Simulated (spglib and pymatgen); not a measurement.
Sc5(In2Co)2: orthorhombic, a = 7.6123 Å, b = 17.3640 Å, c = 3.3355 Å, α = 90.00°, β = 90.00°, γ = 90.00°.

Compute d for (132) and (-2 -1 3) and their interplanar angle.

d(132) = 1.568 Å, d(-2 -1 3) = 1.065 Å, angle between normals 34.2°; both lie in the zone [11 -7 5].

Give the spacings of the planes (-1 2 3) and (323) and the angle between them.

d(-1 2 3) = 1.091 Å, d(323) = 1.011 Å, angle between normals 31.7°; both lie in the zone [0 3 -2].

Compute d for (1 0 -1) and (221) and their interplanar angle.

d(1 0 -1) = 3.055 Å, d(221) = 2.410 Å, angle between normals 114.1°; both lie in the zone [2 -3 2].

Structure: Materials Project mp-1190710, relaxed with DFT. Worked out with spglib and pymatgen to 0.01 Å.
